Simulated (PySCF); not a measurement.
Constitutional and geometric isomers with formula H6N2Si2. All species are isolated molecules in the gas phase. One relaxed conformer stands for each flexible species; it need not be the lowest. Strings in code marks are SMILES.

These are PBE-D3(BJ)/def2-TZVP in PySCF 2.14.0 values and carry that method's errors. Excitations are Tamm–Dancoff values on a coarser integration grid. The basis has no diffuse functions, so Rydberg states are missing or too high.

```tsv
species	T1 excitation (TDA) (eV)	LUMO (eV)	brightest of the four lowest singlets (TDA) (eV)	S1–T1 gap (TDA) (eV)
`N(=[SiH]\[SiH2]N)/[H]`	3.00	-2.59	–	0.63
`N[SiH2]N=[SiH2]`	2.85	-2.83	4.72	0.25
`[H]/N=[Si](/N)[SiH3]`	3.21	-1.87	–	0.83
`N(=[SiH]\N)/[SiH3]`	3.89	-1.60	5.15	0.39
`N(/[SiH]=N/[H])[SiH3]` (N–Si–N–Si torsion 180°)	3.70	-1.45	5.29	1.06
```
